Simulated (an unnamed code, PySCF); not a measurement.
Reaction (SMILES): CC(C)O -> [CH2]C(C)O + H atom (the C-H bond at the site shown breaks; other sites are not compared here)
Structures are relaxed separately at B3LYP-D3(BJ)/def2-TZVP in the unnamed code, one conformer each, not searched for the lowest.

Wanted: bond dissociation energy (enthalpy at 298 K, with B3LYP-D3(BJ) rigid-rotor harmonic-oscillator terms from PySCF), in kJ/mol. Valence correlation only, unless marked. Open shells are spin-unrestricted. Spin-orbit coupling is left out. Non-relativistic. Basis-set limits of correlation are two-point, X^-3; Hartree-Fock from the larger set. [CCSD(T)-MP2]/basis is that difference in the basis named.

```csv
level,program,bond dissociation energy (kJ/mol)
r2SCAN-D3(BJ)/def2-TZVPD,unnamed code + dftd3,406.8
PBE0-D3(BJ)/def2-TZVP,unnamed code + dftd3,413.9
PBE0/def2-TZVP,unnamed code,412.5
BHLYP-D4/def2-TZVPD,unnamed code + dftd4,415.5
BHLYP/def2-TZVPD,unnamed code,414.1
CCSD(T)/6-31G,unnamed code,385.6
"RI-MP2/CBS(cc-pVTZ,cc-pVQZ)+[CCSD(T)-MP2]/cc-pVDZ",unnamed code,435.2
```
